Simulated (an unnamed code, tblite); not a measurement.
Bond stretch in NH, triplet.

Levels of theory: NEVPT2 = SC NEVPT2 on CASSCF(6,5)/cc-pVTZ, frozen core (unnamed code); UKS-CAM-B3LYP = unrestricted CAM-B3LYP/cc-pVTZ (unnamed code); GFN2-xTB, 300 K electronic temperature (tblite).

Energies are in kcal/mol, each relative to the lowest point of its own curve near equilibrium.

| R / Å | NEVPT2 | UKS-CAM-B3LYP | GFN2-xTB |
|---|---|---|---|
| 0.84 | 27.9 | 27.0 | 23.8 |
| 0.90 | 11.9 | 11.4 | 9.0 |
| 0.92 | 8.4 | 8.0 | 6.0 |
| 0.99 | [?] | 1.1 | 0.4 |
| 1.00 | 0.8 | 0.7 | 0.1 |
| 1.04 | 0.0 | 0.0 | 0.0 |
| 1.08 | [?] | [?] | 1.1 |
| 1.10 | 1.2 | 1.4 | [?] |
| 1.15 | 3.8 | 4.3 | [?] |
| 1.20 | 7.4 | 8.1 | 8.7 |
| 1.29 | 15.4 | 16.8 | 16.6 |
| 1.43 | 29.1 | 32.0 | 30.0 |
| 1.54 | 39.3 | 43.9 | 40.8 |
| 1.73 | 54.1 | 60.8 | 58.4 |
| 1.88 | 62.4 | 69.7 | 70.7 |
| 2.09 | 69.7 | 77.1 | 85.0 |
| 2.29 | 73.3 | 80.9 | [?] |
| 2.56 | 75.6 | 83.5 | 106.3 |
| 2.86 | 76.5 | 84.9 | — |
| 3.14 | 76.8 | 85.5 | — |
| 3.69 | 77.0 | 86.0 | — |
| 4.19 | 77.0 | 86.2 | — |

**Question.** What belongs in the gaps?

**Answer.** 
- 0.99, NEVPT2: 1.3
- 1.08, NEVPT2: 0.5
- 1.08, UKS-CAM-B3LYP: 0.7
- 1.10, GFN2-xTB: 2.0
- 1.15, GFN2-xTB: 5.0
- 2.29, GFN2-xTB: 95.7

A dash means that the run gave no value there, or that the column was ended at a point which the program doubted or which failed a test of continuity chosen for this set; such a test can also cut sound points.

The unrestricted determinant behind UKS-CAM-B3LYP is spin-contaminated at 1.73 to 4.19 Å (<S²> up to 3.0, against 2.00 for a pure triplet).
